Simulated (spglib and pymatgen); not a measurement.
## AgAu in R-3m

Space group R-3m, hexagonal axes (No. 166); a = b = 2.915 Å, c = 14.192 Å, α = β = 90.00°, γ = 120.00°

```json
[
 {"atom": "Ag", "site": "3a", "symmetry": "-3m", "x": "0.0000", "y": "0.0000", "z": "0.0000"},
 {"atom": "Au", "site": "3b", "symmetry": "-3m", "x": "0.0000", "y": "0.0000", "z": "0.5000"}
]
```

Describe the stacking of atomic layers parallel to (110) and the surface mesh of an ideal cut.

Surface mesh 5.021 Å × 5.049 Å, angle 109.6°, area 23.89 Å². The stacking repeats (up to a lateral shift) every 1.458 Å. Layers (atoms within 0.1 Å grouped), per mesh:

```csv
layer,height (Å),atoms,gap to next (Å)
1,0.00,Au Ag,1.46
```

Coordinates from mp-1229092 of the Materials Project (computed, not measured). Analysis: spglib and pymatgen, 0.01 Å.
